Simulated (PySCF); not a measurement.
Gas-phase reaction: TiCl₄ + NH + HCl ⇌ TiCl₃NH₂ + Cl₂

Method: PySCF energies plus ideal-gas RRHO corrections (1 bar). † marks an energy on the PBE0/def2-TZVP geometry and frequencies; other levels use their own. MP2 and CCSD(T) freeze the core. 6-31G* has spherical d functions here. Open shells (unrestricted): NH (multiplicity 3); the rest are closed-shell singlets. B3LYP is the form with VWN-RPA correlation. TiCl₃NH₂: computed as isolated molecules; such fragments, hydroxides, amides, oligomers or adducts are transient or little studied in the gas. MP2 isn't extrapolated to the basis-set limit; its ΔH°(298 K) is -111.1 kJ in def2-SVP and -148.4 kJ in def2-TZVPP. CCSD(T) isn't extrapolated to the basis-set limit. The harmonic model lacks anharmonicity and excited electronic states, which grow with temperature; levels with a mode under 35 cm⁻¹ are left out. Soft modes under 120 cm⁻¹ make the harmonic entropy rough for TiCl₄, TiCl₃NH₂. Warning, large T1 diagnostic: TiCl₄, TiCl₃NH₂ (CCSD(T)/def2-SVP†).

```json
[
 {"level": "B3LYP/6-31G*", "ΔE electronic, kJ": "-172", "ΔH°(298 K), kJ": "-152", "ΔS°(298 K), J/K": "-108", "ΔG°(1000 K), kJ": "-43"},
 {"level": "B3LYP/def2-TZVP†", "ΔE electronic, kJ": "-172", "ΔH°(298 K), kJ": "-152", "ΔS°(298 K), J/K": "-107", "ΔG°(1000 K), kJ": "-44"},
 {"level": "CCSD(T)/def2-SVP†", "ΔE electronic, kJ": "-123", "ΔH°(298 K), kJ": "-103", "ΔS°(298 K), J/K": "-107", "ΔG°(1000 K), kJ": "5"},
 {"level": "M06-2X/def2-TZVP†", "ΔE electronic, kJ": "-192", "ΔH°(298 K), kJ": "-171", "ΔS°(298 K), J/K": "-107", "ΔG°(1000 K), kJ": "-64"},
 {"level": "MP2/def2-SVP†", "ΔE electronic, kJ": "-131", "ΔH°(298 K), kJ": "-111", "ΔS°(298 K), J/K": "-107", "ΔG°(1000 K), kJ": "-3"},
 {"level": "MP2/def2-TZVPP†", "ΔE electronic, kJ": "-169", "ΔH°(298 K), kJ": "-148", "ΔS°(298 K), J/K": "-107", "ΔG°(1000 K), kJ": "-41"},
 {"level": "PBE/def2-SVP", "ΔE electronic, kJ": "-194", "ΔH°(298 K), kJ": "-175", "ΔS°(298 K), J/K": "-107", "ΔG°(1000 K), kJ": "-68"},
 {"level": "PBE0/def2-QZVP†", "ΔE electronic, kJ": "-178", "ΔH°(298 K), kJ": "-158", "ΔS°(298 K), J/K": "-107", "ΔG°(1000 K), kJ": "-50"},
 {"level": "ωB97M-V/def2-TZVP†", "ΔE electronic, kJ": "-187", "ΔH°(298 K), kJ": "-167", "ΔS°(298 K), J/K": "-107", "ΔG°(1000 K), kJ": "-59"}
]
```
ΔH° is lowest at PBE/def2-SVP and highest at CCSD(T)/def2-SVP†. No reference value is set beside these.
